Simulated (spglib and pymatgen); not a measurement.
**Ba2LiSi3: one structure**

This cell was written in a non-standard basis with a shifted origin.

```xyz
24
Lattice="9.0920 -12.1579 -0.1431 3.5197 -10.1144 6.2756 -9.2914 4.1568 -3.4362" Properties=species:S:1:pos:R:3 pbc="T T T"
Ba    -3.8856    -2.7403    -3.1210
Ba    -0.6297    -4.3094     0.2051
Ba     2.5233    -9.8775     1.7382
Ba    -6.6560    -1.7261     0.1045
Ba    -3.7668     1.2511    -1.3119
Ba    -3.5031    -7.2942     1.6376
Ba    -0.7326    -8.3084    -1.5878
Ba     5.6919   -15.4531     3.2874
Li    -0.9813    -9.7346     1.6270
Li     2.7877    -8.4588    -1.4605
Li    -3.1514    -1.8689     0.2157
Li     2.1716   -15.3027     3.1601
Si     2.3230   -11.2548     4.8160
Si     5.8939   -10.0280     1.8993
Si     2.8357    -4.5056     0.4629
Si     3.2158   -12.8617     3.2895
Si     9.2000   -15.6522     3.2560
Si    -4.1956    -4.3099     0.0863
Si     1.7435   -10.8997    -1.5899
Si     1.8031    -6.6523     0.2499
Si     8.3568   -17.8903     3.2365
Si     0.0629    -7.2937     1.7564
Si     3.3556    -9.1081     5.0290
Si     5.0508   -12.2660     1.8798
```

Reduce this cell to its standard setting and name the space group.

Orthorhombic, point group mmm, Pearson symbol oF96; the primitive cell holds 24 atoms. Sites, in one of the equivalent choices of origin:

Space group Fddd, origin choice 1 (No. 70); a = 8.7422 Å, b = 15.2003 Å, c = 19.6276 Å, α = β = γ = 90.00°

```
atom  site  symmetry       x       y       z
----  ----  --------  ------  ------  ------
Ba     16g       ..2  0.0000  0.0000  0.1243
Ba     16g       ..2  0.0000  0.0000  0.3745
Li     16f       .2.  0.0000  0.1677  0.0000
Si     32h         1  0.2637  0.0785  0.0036
Si     16f       .2.  0.0000  0.3426  0.0000
```

The structure is the DFT-relaxed one (GGA, GGA+U or r2SCAN) of Materials Project entry mp-15521. By spglib and pymatgen, symprec 0.01 Å.
